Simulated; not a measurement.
The gradient vanishes at this geometry of [Sb(Me)3]+ (point group C3v).

```xyz
13

Sb    -0.0299     0.0121     0.7306
C      0.1837    -1.9894     0.0714
H      1.1058    -2.4004     0.4789
H      0.2246    -1.9675    -1.0202
H     -0.6748    -2.5675     0.4089
C      1.6284     1.1568     0.0779
H      2.5407     0.7227     0.4835
H      1.5079     2.1832     0.4206
H      1.6387     1.1172    -1.0140
C     -1.8158     0.8341    -0.0573
H     -2.6609     0.2374     0.2821
H     -1.7352     0.7980    -1.1463
H     -1.9130     1.8635     0.2836
```
Charge +1, spin multiplicity 2.

**Question.** Minimum or saddle, according to PBE0/def2-TZVP with def2 ECPs, unrestricted?

**Answer.** Minimum. Vibrational wavenumbers (cm⁻¹): 74, 85, 87, 144, 145, 145 (the lowest ones). No other multiplicity that converged ends lower. At this point <S²> = 0.75. Spin–orbit coupling is left out, which matters for heavy atoms.
